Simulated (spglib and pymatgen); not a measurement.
SrCu₃(RuO₃)₄: one structure

Input:

```yaml
crystal:
  lattice:
    - [-3.76906, 3.76906, 3.76906]
    - [3.76906, -3.76906, 3.76906]
    - [3.76906, 3.76906, -3.76906]
  atoms:
    - { symbol: Sr, position: [0.00000, 0.00000, 0.00000] }
    - { symbol: Cu, position: [0.00000, 0.50000, 0.50000] }
    - { symbol: Cu, position: [0.50000, 0.00000, 0.50000] }
    - { symbol: Cu, position: [0.50000, 0.50000, 0.00000] }
    - { symbol: Ru, position: [0.50000, 0.50000, 0.50000] }
    - { symbol: Ru, position: [0.00000, 0.00000, 0.50000] }
    - { symbol: Ru, position: [0.50000, 0.00000, 0.00000] }
    - { symbol: Ru, position: [0.00000, 0.50000, 0.00000] }
    - { symbol: O, position: [0.82553, 0.68953, 0.51506] }
    - { symbol: O, position: [0.17447, 0.31047, 0.48494] }
    - { symbol: O, position: [0.17447, 0.68953, 0.86400] }
    - { symbol: O, position: [0.82553, 0.31047, 0.13600] }
    - { symbol: O, position: [0.51506, 0.82553, 0.68953] }
    - { symbol: O, position: [0.48494, 0.17447, 0.31047] }
    - { symbol: O, position: [0.86400, 0.17447, 0.68953] }
    - { symbol: O, position: [0.13600, 0.82553, 0.31047] }
    - { symbol: O, position: [0.68953, 0.51506, 0.82553] }
    - { symbol: O, position: [0.31047, 0.48494, 0.17447] }
    - { symbol: O, position: [0.68953, 0.86400, 0.17447] }
    - { symbol: O, position: [0.31047, 0.13600, 0.82553] }
```

Problem. Reduce this cell to its standard setting and name the space group.

Solution. Cubic, point group m-3, Pearson symbol cI40; the primitive cell holds 20 atoms. Sites, in one of the equivalent choices of origin:

Space group Im-3 (No. 204); a = 7.538 Å, b = 7.538 Å, c = 7.538 Å, α = 90.00°, β = 90.00°, γ = 90.00°

| atom | site | symmetry | x | y | z |
|---|---|---|---|---|---|
| Sr | 2a | m-3. | 0.0000 | 0.0000 | 0.0000 |
| Cu | 6b | mmm.. | 0.0000 | 0.0000 | 0.5000 |
| Ru | 8c | .-3. | 0.2500 | 0.2500 | 0.2500 |
| O | 24g | m.. | 0.0000 | 0.3105 | 0.1745 |

The structure is the DFT-relaxed one (GGA, GGA+U or r2SCAN) of Materials Project entry mp-636476. By spglib and pymatgen, symprec 0.01 Å.
